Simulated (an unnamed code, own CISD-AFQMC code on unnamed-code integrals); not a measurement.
CH3N, SMILES `[CH]N` (excited triplet) (charge 0, multiplicity 3). This triplet is an excited state, 1.55 eV above the relaxed singlet at the level composite: frozen-core CCSD(T) with HF/cc-pVQZ and the correlation energy extrapolated as X^-3 from cc-pVTZ and cc-pVQZ, plus CCSDT(Q) minus CCSD(T) in cc-pVDZ // PBE0-D3(BJ)/def2-TZVP (unnamed code).

Cartesian coordinates (Å):
SMILES: [CH]N
```xyz
5

C      0.7921    -0.1914     0.3112
N     -0.4670     0.0949    -0.1247
H      1.6994    -0.1189    -0.2886
H     -0.9157     0.9006     0.2928
H     -1.1088    -0.6852    -0.1908
```
Charge 0, spin multiplicity 3.

Frozen-core correlation energies in cc-pVDZ at a geometry from PBE0-D3(BJ)/def2-TZVP, on an HF energy of -93.96547 Ha (<S^2> = 2.01). Wave-function levels are from the unnamed code, the walk from an own CISD-AFQMC code on the unnamed code integrals (time step 0.005/Ha, trial state from CCSD amplitudes, largest double 0.03).

```json
[
 {"level": "MP2", "correlation energy (mHa)": "-262.4"},
 {"level": "CCSD", "correlation energy (mHa)": "-289.6"},
 {"level": "CCSD(T)", "correlation energy (mHa)": "-296.7"},
 {"level": "CCSDT(Q)", "correlation energy (mHa)": "-297.9"}
]
```

Question: What correlation energy does phaseless AFQMC give, and where does it lie among these levels?

Answer: -297.8 ± 0.3 mHa (one standard error). AFQMC minus each level: MP2 -35.4 mHa, CCSD -8.2 mHa, CCSD(T) -1.1 mHa, CCSDT(Q) +0.0 mHa.
